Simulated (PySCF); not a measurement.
CH4MgS. Atoms are numbered in the order given.

```xyz
7

Mg     0.3928    -0.3131    -0.0843
C      2.0134    -1.5763    -0.3635
H      1.7156    -2.6280    -0.3185
H      2.7810    -1.4218     0.4007
H      2.4860    -1.4117    -1.3366
S     -1.4170     1.0831     0.1862
H     -1.1051     1.3462     1.4678
```
Charge 0, spin multiplicity 1.

The structure is a stationary point at PBE0-D3(BJ)/def2-TZVP. Other conformers were not sampled.

Computed with TDDFT-B3LYP/def2-SVPD run with PySCF.

Vertical excitations. Gas-phase values at a fixed geometry.

Q: Estimate the UV-visible absorptions. (Estimate from the structure and the level; the computed values follow.)

A: 
```json
[
 {"state": "S1", "energy (eV)": "4.58", "λ (nm)": "271", "f": "0.048", "main pairs": "HOMO→LUMO 99 %"},
 {"state": "S2", "energy (eV)": "5.14", "λ (nm)": "241", "f": "0.000", "main pairs": "HOMO→LUMO+1 98 %"},
 {"state": "S3", "energy (eV)": "5.29", "λ (nm)": "235", "f": "0.220", "main pairs": "HOMO−1→LUMO 81 %, HOMO→LUMO+2 16 %"},
 {"state": "S4", "energy (eV)": "5.47", "λ (nm)": "226", "f": "0.017", "main pairs": "HOMO−1→LUMO+1 98 %"},
 {"state": "S5", "energy (eV)": "5.76", "λ (nm)": "215", "f": "0.202", "main pairs": "HOMO→LUMO+2 71 %, HOMO−1→LUMO 15 %"},
 {"state": "S6", "energy (eV)": "5.77", "λ (nm)": "215", "f": "0.014", "main pairs": "HOMO−1→LUMO+2 98 %"},
 {"state": "S7", "energy (eV)": "6.00", "λ (nm)": "207", "f": "0.014", "main pairs": "HOMO→LUMO+3 87 %"},
 {"state": "S8", "energy (eV)": "6.24", "λ (nm)": "199", "f": "0.024", "main pairs": "HOMO−2→LUMO 67 %, HOMO−1→LUMO+3 21 %"},
 {"state": "S9", "energy (eV)": "6.50", "λ (nm)": "191", "f": "0.016", "main pairs": "HOMO−1→LUMO+3 78 %, HOMO−2→LUMO 18 %"},
 {"state": "S10", "energy (eV)": "6.78", "λ (nm)": "183", "f": "0.006", "main pairs": "HOMO→LUMO+4 69 %, HOMO−2→LUMO+2 10 %"},
 {"state": "T1", "energy (eV)": "4.32", "λ (nm)": "287", "f": "0", "main pairs": "HOMO→LUMO 97 %"},
 {"state": "T2", "energy (eV)": "4.41", "λ (nm)": "281", "f": "0", "main pairs": "HOMO−1→LUMO 96 %"},
 {"state": "T3", "energy (eV)": "5.05", "λ (nm)": "246", "f": "0", "main pairs": "HOMO→LUMO+1 94 %"},
 {"state": "T4", "energy (eV)": "5.22", "λ (nm)": "238", "f": "0", "main pairs": "HOMO→LUMO+2 82 %"}
]
```
Triplets are in the Tamm–Dancoff approximation, which puts them higher than full response would, so one can lie above its singlet here.
